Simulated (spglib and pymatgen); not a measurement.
Simulated powder pattern, Cu Kα1, λ = 1.54056 Å (kinematic, ideal powder, no thermal factors, no anomalous dispersion; the 14 strongest lines at most, above 1 %, up to 2θ = 90°):

```tsv
2θ (°)	I/Imax (%)
16.01	100
16.36	95
16.83	88
20.52	79
20.99	70
22.36	59
23.55	51
24.63	36
25.43	41
26.27	41
27.55	25
28.69	25
36.50	28
40.30	25
```

### Question
Which structure gives this pattern?
(A) WOF3, P2₁2₁2₁ (No. 19), a = 4.9704 Å, b = 5.5478 Å, c = 9.1645 Å, α = β = γ = 90.00°
(B) NiAuO2, R-3m, hexagonal axes (No. 166), a = b = 2.9543 Å, c = 18.1061 Å, α = β = 90.00°, γ = 120.00°
(C) FeAuO2, R-3m, hexagonal axes (No. 166), a = b = 3.0462 Å, c = 18.5026 Å, α = β = 90.00°, γ = 120.00°
(D) Au(OF3)2, P-1 (No. 2), a = 5.5099 Å, b = 5.5752 Å, c = 5.6319 Å, α = 90.38°, β = 100.39°, γ = 103.53°

### Answer
D, Au(OF3)2, P-1 (No. 2), a = 5.5099 Å, b = 5.5752 Å, c = 5.6319 Å, α = 90.38°, β = 100.39°, γ = 103.53°

Other candidates: WOF3, DFT-relaxed, Materials Project mp-753398; FeAuO2, DFT-relaxed, Materials Project mp-996994; NiAuO2, DFT-relaxed, Materials Project mp-997167.

Structure: Materials Project mp-3530, relaxed with DFT. By spglib and pymatgen, symprec 0.01 Å.
